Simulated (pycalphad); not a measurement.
**Effect of Zn content in Sn-Zn**

Source of the numbers: pycalphad with the COST 507 light-alloy database (1999); pressure 1 atm. The data set is of 1999 and partly superseded. Phase fractions are per mole of atoms.

```csv
alloy,liquidus (K),first solid,solidus (K),phases at 480 K
Sn-5.028Zn (wt.%),482,BCT_A5,472,"LIQUID 0.89, BCT_A5 0.11"
Sn-16.44Zn (wt.%),535,HCP_ZN,472,"LIQUID 0.87, HCP_ZN 0.13"
Sn-22.95Zn (wt.%),567,HCP_ZN,472,"LIQUID 0.76, HCP_ZN 0.24"
Sn-37.98Zn (wt.%),___,HCP_ZN,472,___
Sn-56.47Zn (wt.%),638,HCP_ZN,472,"HCP_ZN 0.65, LIQUID 0.35"
```

### Question
What belongs in the gaps?

### Answer

- Sn-37.98Zn (wt.%), liquidus (K): 614
- Sn-37.98Zn (wt.%), phases at 480 K: LIQUID 0.56, HCP_ZN 0.44

HCP_ZN is hcp (Zn); BCT_A5 is bct (Sn).
